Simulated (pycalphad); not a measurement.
CALPHAD calculation (pycalphad, COST 507 light-alloy database (1999)), 1 atm. The database dates from 1999; later assessments differ in places, in temperatures and in the compounds included. Diffusion is slow at the low end, where real alloys seldom reach equilibrium.

Question: How does the equilibrium phase assembly of Mg-1.251Al-0.2086Cu (wt.%) change on cooling from 1050 K to 350 K?

Answer: 
```json
[
 {"T (K)": "915.9", "phases above": "liquid", "phases below": "hcp + liquid"},
 {"T (K)": "801.4", "phases above": "hcp + liquid", "phases below": "hcp + LAVES_C15"},
 {"T (K)": "672.1", "phases above": "hcp + LAVES_C15", "phases below": "hcp + LAVES_C15 + LAVES_C36"},
 {"T (K)": "671.1", "phases above": "hcp + LAVES_C15 + LAVES_C36", "phases below": "hcp + LAVES_C36"},
 {"T (K)": "525.2", "phases above": "hcp + LAVES_C36", "phases below": "hcp + LAVES_C36 + QPHASE"},
 {"T (K)": "517.7", "phases above": "hcp + LAVES_C36 + QPHASE", "phases below": "hcp + QPHASE"},
 {"T (K)": "411.5", "phases above": "hcp + QPHASE", "phases below": "hcp + QPHASE + TAU"},
 {"T (K)": "402.9", "phases above": "hcp + QPHASE + TAU", "phases below": "hcp + TAU"},
 {"T (K)": "355.3", "phases above": "hcp + TAU", "phases below": "ALMG_GAMMA + hcp + TAU"}
]
```
Changes were sought between steps of 20 K, so a narrower field can be missed.

Database names, with the compositions (at.%) that they take in these runs: LAVES_C15: Cu 38-40 Mg 33 Al 27; LAVES_C36: Al 33-36 Cu 31-34 Mg 33; QPHASE: Al 44 Mg 38 Cu 19; TAU: Al 48-50 Mg 40 Cu 10-13; ALMG_GAMMA: Mg 59 Al 41.
